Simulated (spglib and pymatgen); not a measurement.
```cif
data_Li4Ni4O16Sb4
_chemical_formula_sum 'Li4 Ni4 Sb4 O16'
_space_group_name_H-M_alt 'Imma'
_space_group_IT_number 74
_space_group_name_Hall '-I 2b 2'
_cell_length_a 6.05659
_cell_length_b 6.21169
_cell_length_c 8.63106
_cell_angle_alpha 90.000
_cell_angle_beta 90.000
_cell_angle_gamma 90.000
loop_
_atom_site_label
_atom_site_type_symbol
_atom_site_symmetry_multiplicity
_atom_site_Wyckoff_symbol
_atom_site_fract_x
_atom_site_fract_y
_atom_site_fract_z
_atom_site_occupancy
Li1 Li 4 e 0.00000 0.25000 0.35730 1
Ni1 Ni 4 d 0.25000 0.25000 0.75000 1
Sb1 Sb 4 a 0.00000 0.00000 0.00000 1
O1 O 8 i 0.22620 0.75000 0.00220 1
O2 O 8 h 0.00000 0.52030 0.22750 1
```

What layers does a cut along (001) meet, and what is the surface unit cell?

Surface mesh 6.057 Å × 6.212 Å, angle 90.0°, area 37.62 Å². The stacking repeats (up to a lateral shift) every 4.316 Å. Layers (atoms within 0.1 Å grouped), per mesh:

```tsv
layer	height (Å)	atoms	formal charge	gap to next (Å)
1	0.02	O4 Sb2	+2	1.23
2	1.25	Li	+1	0.73
3	1.98	O2	-4	0.19
4	2.18	Ni2	+4	0.19
5	2.37	O2	-4	0.73
6	3.10	Li	+1	1.23
```

With formal charges Li +1, Ni +2, Sb +5, O -2: every repeat unit of whole layers carries a dipole, Tasker type III (polar); the ideal cut needs charge compensation.

Structure: Materials Project mp-756254, relaxed with DFT. Worked out with spglib and pymatgen to 0.01 Å.
